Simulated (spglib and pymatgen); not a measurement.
Space group P6₃/mcm (No. 193); a = b = 9.5721 Å, c = 7.4542 Å, α = β = 90.00°, γ = 120.00°

| atom | site | symmetry | x | y | z |
|---|---|---|---|---|---|
| Sr | 4d | 3.2 | 0.3333 | 0.6667 | 0.0000 |
| Sr | 6g | m2m | 0.2532 | 0.2532 | 0.7500 |
| Sb | 6g | m2m | 0.3897 | 0.3897 | 0.2500 |

Problem. What layers does a cut along (100) meet, and what is the surface unit cell?

Solution. Surface mesh 7.454 Å × 9.572 Å, angle 90.0°, area 71.35 Å². The stacking repeats (up to a lateral shift) every 8.290 Å. Layers (atoms within 0.1 Å grouped), per mesh:

| layer | height (Å) | atoms | gap to next (Å) |
|---|---|---|---|
| 1 | 0.00 | Sr2 | 0.66 |
| 2 | 0.66 | Sr2 | 0.47 |
| 3 | 1.13 | Sb2 | 1.83 |
| 4 | 2.96 | Sb2 | 0.47 |
| 5 | 3.43 | Sr2 | 0.66 |
| 6 | 4.09 | Sr2 | 2.10 |
| 7 | 6.19 | Sr2 Sb2 | 2.10 |

The structure is the DFT-relaxed one (GGA, GGA+U or r2SCAN) of Materials Project entry mp-2585. Analysis: spglib and pymatgen, 0.01 Å.
